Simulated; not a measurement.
**Ca2NbAlSO5 (double perovskite-derived) (I4mm): converging the G0W0 gap**

How do accuracy and time trade against each other in G0W0 on Ca2NbAlSO5 (double perovskite-derived) (I4mm)?

Method: G0W0 on PBE, plane waves, PAW; PAW set soft_1.

### 1. Starting point

Symmetry: I4mm, No. 107, tetragonal system. The conventional cell has a = 5.258 Å, b = 5.258 Å, c = 10.676 Å, α = 90.00°, β = 90.00°, γ = 90.00°. Nearest to Ca lie 6 O at 2.36 to 3.00 Å and 2 S at 2.86 Å. Nearest to Al lie 4 O at 1.89 Å and 1 S at 2.24 Å. Nearest to Nb lie 5 O at 1.82 to 1.99 Å. O has 1 Al at 1.89 Å and 1 Nb at 1.99 Å and 2 Ca at 2.36 Å nearest. O has 1 Nb at 1.82 Å and 4 Ca at 3.00 Å nearest. Nearest to S lie 1 Al at 2.24 Å and 4 Ca at 2.86 Å. It derives from Ca2NbAlO6. Farther neighbours and most contacts between anions are not listed.

The structure was relaxed with PBE. The runs that relaxed it are not among those shown.

### 2. 187 empty bands, screening to 68 eV

G0W0 replaces the xc potential by the self-energy, built once from these orbitals. Only a window of levels is corrected, while the sums run over the empty bands that the input names. This step takes PAW set soft_1 files.

input.yaml reads:

```yaml
crystal:
  lattice:
    - [-2.6290325999, 2.6290325999, 5.3382030911]
    - [2.6290325999, -2.6290325999, 5.3382030911]
    - [2.6290325999, 2.6290325999, -5.3382030911]
  atoms:
    - { symbol: Ca, position: [0.6681630074, 0.1681630074, 0.5] }
    - { symbol: Ca, position: [0.1681630074, 0.6681630074, 0.5] }
    - { symbol: Al, position: [-0.0157712757, -0.0157712757, 0.0] }
    - { symbol: Nb, position: [0.4743904074, 0.4743904074, 0.0] }
    - { symbol: O, position: [0.7867233256, 0.7867233256, 0.5101929856] }
    - { symbol: O, position: [0.7867233256, 0.27653034, 0.0] }
    - { symbol: O, position: [0.27653034, 0.7867233256, 0.0] }
    - { symbol: O, position: [0.27653034, 0.27653034, 0.4898070144] }
    - { symbol: O, position: [0.3039849497, 0.3039849497, 0.0] }
    - { symbol: S, position: [0.7745625727, 0.7745625727, 0.0] }
kpoints:
  mp_grid: { grid: [4, 4, 4] }
hamiltonian:
  xc: pbe
  pseudopotentials: { kind: paw, paw: { folder: soft_1 } }
scf:
  occupations: { method: fixed }
gw:
  n_empty_bands: 187
  ecut_chi: 68
  qp_bands: [v3, c3]
  qp_kpoints: band_edges
  screening: { model: contour_deformation }
```

The run is started by

```console
> dft run input.yaml --threads 2 --pin off --max-ram 92160MiB --backend cuda --events-out ev --progress --plain --runs-dir out --devices 1 --max-vram 13GiB
```

Numbers of over 12 decimals in the logs are rounded to 6 here.

Log:

```text
GPUs: using 1 of 1 available (devices: 1).
Engine: dft, x86_64-unknown-linux-gnu
Pseudopotentials: kind: paw
Pseudopotential: Ca, paw, valence charge 10, recommended cutoff 420 eV (normal), soft_1/Ca.paw
Pseudopotential: Al, paw, valence charge 3, recommended cutoff 420 eV (normal), soft_1/Al.paw
Pseudopotential: Nb, paw, valence charge 13, recommended cutoff 420 eV (normal), soft_1/Nb.paw
Pseudopotential: O, paw, valence charge 6, recommended cutoff 420 eV (normal), soft_1/O.paw
Pseudopotential: S, paw, valence charge 6, recommended cutoff 420 eV (normal), soft_1/S.paw
Functional definition: PBE
  parameter kappa = 0.804
  parameter beta = 0.066725
  exchange = pbe_x(kappa = kappa, mu = beta*pi^2/3)
  correlation = pbe_c(beta = beta)
device memory: the entry about to start is reckoned to put 2.4 GiB on a device that reports 34.9 GiB free (of which the cap on the GPU budget leaves the run 13.0 GiB)
GPU FFT provider: cuFFT
GPU libraries: cuBLAS 13.8.2, cuFFT 12.4.0, cuSOLVER 12.3.4
Crystal: 10 atoms, lattice volume = 147.587 Å³
Basis set: ecut = 420 eV, 2897 PW (Γ)
Bands: 46, of which v1, the nominal top of the filled ones, is band 36 counted from 1 (35 counted from 0)
Symmetry: 8 space group operations
Space group: I4mm (ITA 107), of the structure as read, at distance tolerance 5.3e-5 Å
k-points: 13 of 64 (time reversal used)
Non-local potential: Ca, projectors of the file, l = 0: 3, l = 1: 2, l = 2: 2
Non-local potential: Al, projectors of the file, l = 0: 2, l = 1: 2, l = 2: 1
Non-local potential: Nb, projectors of the file, l = 0: 3, l = 1: 2, l = 2: 2, l = 3: 1
Non-local potential: O, projectors of the file, l = 0: 2, l = 1: 2, l = 2: 1
Non-local potential: S, projectors of the file, l = 0: 2, l = 1: 2, l = 2: 1
PAW form: soft (Blöchl's): semilocal exchange-correlation on the pseudo side does not see the compensation charge
PAW one-centre angular grid: Ca, 110 points (default); XC on 64 Gauss nodes
PAW one-centre angular grid: Al, 110 points (default); XC on 64 Gauss nodes
PAW one-centre angular grid: Nb, 590 points (default); XC on 64 Gauss nodes
PAW one-centre angular grid: O, 110 points (default); XC on 64 Gauss nodes
PAW one-centre angular grid: S, 110 points (default); XC on 64 Gauss nodes
Initial density: superposition of atomic densities (chi_scale 0.1, normalization cell, long waves kept (reshape's long-wave potential 0.03 eV rms))
Initial wavefunctions: pseudopotential atomic-orbital guess
GPU buffer pool allocated for 91125 grid points (all kernels)
GPU transforms: local potential and band sums: pruned to the plane-wave sphere, on 45×45×45
Functional: x = pbe(κ = 0.804, μ = 0.219515), c = pbe(β = 0.066725)
SCF iter   1: F=—  HF=-12482.924432 eV  |F-HF|=—  |Δ(HF+E_count)|=         —  Δρ=7.27e-2  dr2=1.78e1  ethr=3.10e-3  ⟨swp⟩=7.1  Hψ=2778  notcnv=0  defer=86
preconditioner: auto → Resta (q_TF=auto, 2.421 Å⁻¹)  ε∞=5.3  [insulator: Δε(μ)=3.324 eV  Ē_g=10.264 eV  n_scr=36 (ndim 8)  ℏωp=21.2 eV  f_vac=0.000  ε∞_Penn≈5.3]
SCF iter   2: F=—  HF=-12478.559416 eV  |F-HF|=—  |Δ(HF+E_count)|=    4.37e0  Δρ=3.39e-2  dr2=3.62e0  ethr=3.10e-3  ⟨swp⟩=5.5  Hψ=1604  notcnv=0  defer=77
SCF iter   3: F=—  HF=-12477.577004 eV  |F-HF|=—  |Δ(HF+E_count)|=   9.82e-1  Δρ=1.15e-2  dr2=3.30e-1  ethr=3.10e-3  ⟨swp⟩=3.5  Hψ=1201  notcnv=0  defer=84
SCF iter   4: F=—  HF=-12477.565539 eV  |F-HF|=—  |Δ(HF+E_count)|=   1.15e-2  Δρ=1.26e-2  dr2=2.24e-1  ethr=4.58e-4  ⟨swp⟩=3.0  Hψ=945  notcnv=0  defer=103
SCF iter   5: F=—  HF=-12477.529315 eV  |F-HF|=—  |Δ(HF+E_count)|=   3.62e-2  Δρ=2.80e-3  dr2=1.34e-2  ethr=3.11e-4  ⟨swp⟩=2.2  Hψ=987  notcnv=0  defer=101
SCF iter   6: F=—  HF=-12477.535304 eV  |F-HF|=—  |Δ(HF+E_count)|=   5.99e-3  Δρ=9.61e-4  dr2=1.73e-3  ethr=1.86e-5  ⟨swp⟩=2.6  Hψ=812  notcnv=0  defer=102
SCF iter   7: F=—  HF=-12477.536776 eV  |F-HF|=—  |Δ(HF+E_count)|=   1.47e-3  Δρ=8.12e-4  dr2=8.82e-4  ethr=2.40e-6  ⟨swp⟩=2.0  Hψ=885  notcnv=0  defer=102
SCF iter   8: F=—  HF=-12477.536857 eV  |F-HF|=—  |Δ(HF+E_count)|=   8.14e-5  Δρ=1.37e-4  dr2=3.03e-5  ethr=1.22e-6  ⟨swp⟩=2.0  Hψ=886  notcnv=0  defer=100
SCF iter   9: F=—  HF=-12477.536915 eV  |F-HF|=—  |Δ(HF+E_count)|=   5.85e-5  Δρ=3.82e-5  dr2=3.46e-6  ethr=4.21e-8  ⟨swp⟩=2.0  Hψ=860  notcnv=0  defer=86
SCF iter  10: F=—  HF=-12477.536922 eV  |F-HF|=—  |Δ(HF+E_count)|=   6.89e-6  Δρ=9.69e-6  dr2=2.47e-7  ethr=4.80e-9  ⟨swp⟩=2.0  Hψ=899  notcnv=0  defer=87
SCF iter  11: F=-12477.536923 eV  HF=-12477.536923 eV  |F-HF|=1.15e-8  |Δ(HF+E_count)|=   3.50e-7  Δρ=2.57e-6  dr2=1.52e-8  ethr=1.39e-10  ⟨swp⟩=15.2  Hψ=3230  notcnv=0
SCF 1 converged in 11 iterations: F = -12477.536923 eV  dr2 = 1.52e-8
  greatest PAW one-centre occupation: 0.999 electrons in one spin orbital (limit 2), on the Nb atom at site 3 (counted from 0), in its partial waves of l = 0
device memory: the entry about to start is reckoned to put 2.9 GiB (of the 2.9 GiB reckoned in all, the device holds 0.1 GiB already) on a device that reports 39.2 GiB free (of which the cap on the GPU budget leaves the run 13.0 GiB)
NSCF: frozen V_eff on 13 k-points
the band table was solved once the SCF had ended and its energy, with any forces and stress, was formed, with the checks that follow a solve (2383 applications of the Hamiltonian). They found nothing against the state; the energy, forces and stress were not computed again (output.eigenvalues in the input reference)
device memory: the entry about to start is reckoned to put 3.2 GiB on a device that reports 39.2 GiB free (of which the cap on the GPU budget leaves the run 13.0 GiB)
NSCF: frozen V_eff on 13 k-points
G₀W₀ screening: q 1/13
[... further progress lines ...]
device memory: the entry about to start is reckoned to put 1.0 GiB on a device that reports 43.1 GiB free (of which the cap on the GPU budget leaves the run 13.0 GiB)
NSCF: frozen V_eff on 1 k-points
device memory: the entry about to start is reckoned to put 1.0 GiB on a device that reports 43.1 GiB free (of which the cap on the GPU budget leaves the run 13.0 GiB)
NSCF: frozen V_eff on 1 k-points
SCF converged after 11 iterations
Free energy (F): -12477.536923 eV
Harris-Foulkes:  -12477.536923 eV  (|F-HF|=1.15e-8)
Internal energy: -12477.536923 eV  (E = F + TS)
E sigma→0 (E₀):  -12477.536923 eV
Fermi energy:    6.802468 eV
--- Per-component energies (eV) ---
  E_band       = -478.754042
  E_kinetic    = 1861.818716
  E_local      = -4954.527789  (includes V_loc(G=0)·N_el)
  E_nonlocal   = 574.722279
  E_hartree    = 1811.556766
  E_xc         = -912.029575
  E_vxc        = -1094.463514  (∫ρ·V_xc dr)
  E_paw        = -6702.414674  (= ΣΔE_a)
  E_vpaw       = -489.417625  (= ΣTr[D̂ρ^β])
  E_aug_tail   = 0.003884  (compensation charges beyond the density's cutoff)
  E_ewald      = -4156.666531
  E_smearing   = -0.000000  (= −TS)
  E_closure    = -0.000000  (closes the sum)
  Σ components = -12477.536923   (vs F -12477.536923, Δ=0.00e0)
--- Band table (eV; the first three rows and the last of 13) ---
  k-point 0: bands = [... 32 lower, 6.2655, 6.3852, 6.3852, 6.8025, 9.7159, 10.9478, 10.9478, 10.9728, ... 6 higher]
  k-point 1: bands = [... 32 lower, 6.0221, 6.0665, 6.1202, 6.4756, 10.1813, 10.8302, 10.9322, 11.7677, ... 6 higher]
  k-point 2: bands = [... 32 lower, 5.0233, 5.9702, 6.0699, 6.4803, 10.5244, 10.8437, 11.0520, 11.4692, ... 6 higher]
  k-point 12: bands = [... 32 lower, 5.7265, 6.2785, 6.2785, 6.8009, 9.8277, 10.6758, 10.9861, 10.9861, ... 6 higher]
--- G₀W₀: contour deformation, 6 samples at zero and on the imaginary axis and 2 off it, 64 q-points, 187 empty bands' worth ---
  eigenvalues of the whole cell's RPA ε∞ on this k-mesh (on a slab, of 1 + 4πα/V) = 3.9157, 3.9337, 3.9337; static W/v taken at q = 0 is 0.254561
  bands read: the sum over 223 bands ends inside a degenerate multiplet in 1 slot, whose members it reads at an even weight; the widest, k=0: bands 223 to 224 (counted from 1) at 1/2 each
  gw.qp_kpoints: band_edges: 13 of 13 stored k-points solved, in 1 pass; an edge of the gap read off the rows below is read off those points alone
    ik  band        ε_KS         Σx   Σc(E_QP)       V_xc       Z   E_QP_lin       E_QP  E_QP is
     0    34      6.3852   -18.8345     2.6907   -15.3102  0.7828     5.5430     5.5516  root
     0    35      6.3852   -18.8345     2.6907   -15.3102  0.7828     5.5430     5.5516  root
     0    36      6.8025   -26.5127     4.9316   -21.2544  0.7515     6.4743     6.4758  root
     0    37      9.7159   -12.8709    -4.5852   -18.9134  0.7834    11.2032    11.1733  root
     0    38     10.9478   -14.1480    -4.5591   -20.3553  0.7745    12.6406    12.5960  root
     0    39     10.9478   -14.1480    -4.5591   -20.3553  0.7745    12.6406    12.5960  root
     1    34      6.0665   -24.9689     4.6755   -19.8341  0.7500     5.6038     5.6072  root
     1    35      6.1202   -21.3302     3.3240   -17.3498  0.7745     5.4583     5.4638  root
     1    36      6.4756   -20.1136     3.0553   -16.2939  0.7778     5.7038     5.7112  root
     1    37     10.1813   -13.9131    -4.5229   -19.9740  0.7735    11.7570    11.7192  root
     1    38     10.8302   -13.8001    -4.4481   -19.8670  0.7790    12.4894    12.4491  root
     1    39     10.9322   -13.8411    -4.5011   -19.9730  0.7761    12.6062    12.5630  root
     2    34      5.9702   -21.4111     3.3923   -17.3551  0.7729     5.3008     5.3066  root
     2    35      6.0699   -19.4870     2.9841   -15.6805  0.7755     5.2386     5.2476  root
     2    36      6.4803   -19.6859     2.8991   -15.9941  0.7805     5.6798     5.6876  root
     2    37     10.5244   -14.3055    -4.6427   -20.5593  0.7666    12.1813    12.1355  root
     2    38     10.8437   -13.1065    -4.4455   -19.1359  0.7809    12.4664    12.4276  root
     2    39     11.0520   -14.0725    -4.5369   -20.2739  0.7725    12.7634    12.7164  root
     3    34      6.2695   -20.9486     3.3832   -16.8681  0.7719     5.5656     5.5722  root
     3    35      6.3329   -19.7044     2.9139   -16.0190  0.7802     5.5539     5.5613  root
     3    36      6.5762   -24.6222     4.4334   -19.7095  0.7576     6.0936     6.0969  root
     3    37      9.9654   -13.4519    -4.5539   -19.5047  0.7782    11.4980    11.4643  root
     3    38     10.6945   -13.4856    -4.4594   -19.5343  0.7818    12.3215    12.2838  root
     3    39     11.0705   -14.1818    -4.5711   -20.4152  0.7728    12.7799    12.7328  root
[...]
11    38     10.7340   -13.1633    -4.5063   -19.2611  0.7831    12.3637    12.3256  root
    11    39     11.0334   -14.1097    -4.5857   -20.3657  0.7724    12.7513    12.7036  root
    12    34      6.2785   -21.0613     3.3243   -17.0084  0.7736     5.5428     5.5498  root
    12    35      6.2785   -21.0613     3.3243   -17.0084  0.7736     5.5428     5.5498  root
    12    36      6.8009   -26.5079     4.9311   -21.2496  0.7515     6.4722     6.4737  root
    12    37      9.8277   -13.3786    -4.6410   -19.5254  0.7796    11.3670    11.3337  root
    12    38     10.6758    -9.6817    -4.1852   -15.1094  0.8132    11.9358    11.9183  root
    12    39     10.9861   -14.1853    -4.6130   -20.4716  0.7733    12.7064    12.6593  root
```

Wall time 18 s (1 × NVIDIA H100 80GB HBM3 (shared by 6 runs) with 2 threads of AMD EPYC 7R13 (Zen 3), shared host); peak memory 1.3 GiB.

The column dr2 measures how far the density is from self-consistency, as an energy; F and HF (Harris–Foulkes) agree once it is small.

Numbers from this step:

```yaml
bands_summed: 223
rpa_eps_infinity_on_this_mesh_eigenvalues: 3.916, 3.934, 3.934
plane_waves_in_the_screening_matrix: 187
q_points_in_the_mesh: 64
g0w0_gap_on_the_mesh: 4.697 eV
k_of_the_valence_top: 0, 0, 0
k_of_the_conduction_bottom: 0, 0, 0
starting_gap_on_the_mesh: 2.913 eV
z_at_the_valence_top: 0.7515
z_at_the_conduction_bottom: 0.7834
least_direct_g0w0_gap_on_the_computed_points: 4.697 eV
```

The gap on the mesh goes from 2.91 eV to 4.70 eV, a correction of +1.78 eV. Between the two edge states, bare exchange in place of the xc potential would open the gap by 11.30 eV, and correlation takes back 9.52 eV.

### 3. 742 empty bands, screening to 170 eV

Another rung: the empty bands reach about as high as the screening cutoff, so the two stay in balance.

input.yaml, as its differences from that of step 2:

```diff
@@ -24,4 +24,4 @@
 gw:
-  n_empty_bands: 187
-  ecut_chi: 68
+  n_empty_bands: 742
+  ecut_chi: 170.0
   qp_bands: [v3, c3]
```

Log:

```text
GPUs: using 1 of 1 available (devices: 1).
[...]
GPU FFT provider: cuFFT
GPU libraries: cuBLAS 13.8.2, cuFFT 12.4.0, cuSOLVER 12.3.4
Crystal: 10 atoms, lattice volume = 147.587 Å³
Basis set: ecut = 420 eV, 2897 PW (Γ)
Bands: 46, of which v1, the nominal top of the filled ones, is band 36 counted from 1 (35 counted from 0)
[... 1 set-up line left out ...]
[...]
k-points: 13 of 64 (time reversal used)
[...]
GPU buffer pool allocated for 91125 grid points (all kernels)
[...]
SCF iter   1: F=—  HF=-12482.924432 eV  |F-HF|=—  |Δ(HF+E_count)|=         —  Δρ=7.27e-2  dr2=1.78e1  ethr=3.10e-3  ⟨swp⟩=7.1  Hψ=2778  notcnv=0  defer=86
[...]
SCF iter  11: F=-12477.536923 eV  HF=-12477.536923 eV  |F-HF|=1.15e-8  |Δ(HF+E_count)|=   3.50e-7  Δρ=2.57e-6  dr2=1.52e-8  ethr=1.39e-10  ⟨swp⟩=15.2  Hψ=3230  notcnv=0
SCF 1 converged in 11 iterations: F = -12477.536923 eV  dr2 = 1.52e-8
[...]
NSCF: frozen V_eff on 13 k-points
[...]
G₀W₀ screening: q 1/13
[... further progress lines ...]
[...]
SCF converged after 11 iterations
Free energy (F): -12477.536923 eV
[...]
Internal energy: -12477.536923 eV  (E = F + TS)
E sigma→0 (E₀):  -12477.536923 eV
Fermi energy:    6.802468 eV
[...]
--- Band table (eV; the first three rows and the last of 13) ---
  k-point 0: bands = [... 32 lower, 6.2655, 6.3852, 6.3852, 6.8025, 9.7159, 10.9478, 10.9478, 10.9728, ... 6 higher]
  k-point 1: bands = [... 32 lower, 6.0221, 6.0665, 6.1202, 6.4756, 10.1813, 10.8302, 10.9322, 11.7677, ... 6 higher]
  k-point 2: bands = [... 32 lower, 5.0233, 5.9702, 6.0699, 6.4803, 10.5244, 10.8437, 11.0520, 11.4692, ... 6 higher]
  k-point 12: bands = [... 32 lower, 5.7265, 6.2785, 6.2785, 6.8009, 9.8277, 10.6758, 10.9861, 10.9861, ... 6 higher]
[...]
0    34      6.3852   -18.8345     2.2985   -15.3102  0.7778     5.1398     5.1594  root
     0    35      6.3852   -18.8345     2.2985   -15.3102  0.7778     5.1398     5.1594  root
     0    36      6.8025   -26.5127     4.5043   -21.2544  0.7417     6.0398     6.0485  root
     0    37      9.7159   -12.8709    -4.9851   -18.9134  0.7767    10.7884    10.7733  root
     0    38     10.9478   -14.1480    -5.0027   -20.3553  0.7674    12.1747    12.1524  root
     0    39     10.9478   -14.1480    -5.0027   -20.3553  0.7674    12.1747    12.1524  root
     1    34      6.0665   -24.9689     4.2885   -19.8341  0.7411     5.2078     5.2202  root
     1    35      6.1202   -21.3302     2.8964   -17.3498  0.7681     5.0204     5.0363  root
[...]
12    36      6.8009   -26.5079     4.5040   -21.2496  0.7418     6.0380     6.0466  root
    12    37      9.8277   -13.3786    -5.0572   -19.5254  0.7726    10.9341    10.9174  root
    12    38     10.6758    -9.6817    -4.4746   -15.1094  0.8094    11.6388    11.6290  root
    12    39     10.9861   -14.1853    -5.0588   -20.4716  0.7661    12.2372    12.2135  root
```

Wall time 62 s (1 × NVIDIA H100 80GB HBM3 (shared by 6 runs) with 2 threads); peak memory 2.9 GiB; 93 s of CPU time.

This step gave:

```
bands summed                                 : 778
RPA ε∞ on this mesh (eigenvalues)            : 3.878, 3.902, 3.902
plane waves in the screening matrix          : 759
q-points in the mesh                         : 64
G0W0 gap on the mesh                         : 4.725 eV
k of the valence top                         : 0, 0, 0
k of the conduction bottom                   : 0, 0, 0
starting gap on the mesh                     : 2.913 eV
Z at the valence top                         : 0.7417
Z at the conduction bottom                   : 0.7767
least direct G0W0 gap on the computed points : 4.725 eV
```

Against the run with 4×4×4 mesh, 187 empty bands, screening to 68 eV, PAW set soft_1 files, the gap moves by +0.03 eV.

### 4. Side by side

Times are wall times on 1 × NVIDIA H100 80GB HBM3 (shared by 6 runs) with 2 threads of AMD EPYC 7R13 (Zen 3), shared host, good to a factor of about two.

| mesh | files | frequency | bands summed | cutoff (eV) | start (eV) | G0W0 (eV) | time | host memory (GiB) |
| --- | --- | --- | --- | --- | --- | --- | --- | --- |
| 4×4×4 | PAW set soft_1 | contour deformation | 223 | 68 | 2.913 | 4.697 | 18 s | 1.3 |
| 4×4×4 | PAW set soft_1 | contour deformation | 778 | 170 | 2.913 | 4.725 | 62 s | 2.9 |

How the two edges are built up, in eV (the quasiparticle level is the starting level plus Σx plus Σc less Vxc):

| run | edge | start | Σx | Σc | Vxc | Z | QP |
| --- | --- | --- | --- | --- | --- | --- | --- |
| 223 bands | valence top | 6.80 | -26.51 | 4.93 | -21.25 | 0.75 | 6.48 |
| 223 bands | conduction bottom | 9.72 | -12.87 | -4.59 | -18.91 | 0.78 | 11.17 |
| 778 bands | valence top | 6.80 | -26.51 | 4.50 | -21.25 | 0.74 | 6.05 |
| 778 bands | conduction bottom | 9.72 | -12.87 | -4.99 | -18.91 | 0.78 | 10.77 |

### 5. What came out

```json
{"223 bands, 68 eV": "4.697 eV", "778 bands, 170 eV": "4.725 eV", "estimated limit in bands and cutoff": "4.74 eV", "mesh and start": "4×4×4, PBE"}
```

A line in one over the bands through the two rungs gives 4.74 eV, +0.01 eV from the top rung; with two points alone it is an unchecked estimate. The rungs stand 0.04 eV (223 bands) and 0.01 eV (778 bands) from it. From 223 to 778 bands the gap moves by +0.03 eV while the time grows 3.4-fold. Σc changes by −0.43 eV at the valence top and −0.40 eV at the conduction bottom, so the levels themselves move more than the gap between them. The many-body steps are scalar-relativistic: spin-orbit coupling is not in them.

[Paths, hosts, dates, memory and timing lines, banners, echoed tables and standing remarks are left out of the program output.]

[Logs are printed without paths, hosts, clocks, repeated set-up lines and the standing remarks that a program may print on its own settings, such as how far it seeks lower states.]

[Runs of the session that timed out or met a known fault of the program may be left out.]

[Cells called generated may have been cut or substituted from an entry of the Crystallography Open Database or the Materials Project.]

[Hosts, paths, dates, database ids (printed as entryN), source tags and the programs' standing remarks are cut or masked in the printed files.]
